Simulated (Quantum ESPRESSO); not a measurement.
## Quadrupole interaction in Cs2ScTlCl6

```xyz
10
Lattice="0.0000 5.6029 5.6029 5.6029 0.0000 5.6029 5.6029 5.6029 0.0000" Properties=species:S:1:pos:R:3 pbc="T T T"
Cs     8.4044     8.4044     8.4044
Cs     2.8015     2.8015     2.8015
Sc     0.0000     0.0000     0.0000
Tl     5.6029     5.6029     5.6029
Cl     2.5058     5.6029     5.6029
Cl     8.7000     5.6029     5.6029
Cl     5.6029     2.5058     5.6029
Cl     5.6029     8.7000     5.6029
Cl     5.6029     5.6029     2.5058
Cl     5.6029     5.6029     8.7000
```
The geometry is a computed Materials Project entry, not a measured one. It is Cs2ScTlCl6 in Fm-3m; whether this form has been observed was not checked. Stability against distortions was not tested. The run has no spin polarisation.

Convention: |Vzz| is the largest principal value, η_Q = (Vxx − Vyy)/Vzz, |C_Q| = |eQVzz/h|. Cores are frozen. Against all-electron runs on small test molecules, this scheme's |Vzz| missed by −3 to −9 % on Cl.

Quadrupole moments taken as inputs (sizes, barn, from the tables of PySCF and pymatgen): ¹³³Cs 0.00343, ⁴⁵Sc 0.22, ³⁵Cl 0.0817.

Q: What do the calculations give at each independent site (field gradients by the PAW reconstruction of the field gradient on a scalar-relativistic PBE ground state (a modified build of Quantum ESPRESSO, JTH datasets), 25 Ha, k-mesh 4×4×4 through Γ)?

A: 
| site | site symmetry | Vzz (10²¹ V/m²) | η_Q | ∣C_Q∣ (MHz) |
|---|---|---|---|---|
| Cs (atoms 1, 2) | -43m | 0 | – | 0 (¹³³Cs) |
| Sc (atom 3) | m-3m | 0 | – | 0 (⁴⁵Sc) |
| Tl (atom 4) | m-3m | 0 | – | – |
| Cl (atoms 5, 6, 7, 8, 9, 10) | 4mm | 6.27 | 0.00 | 12.4 (³⁵Cl) |
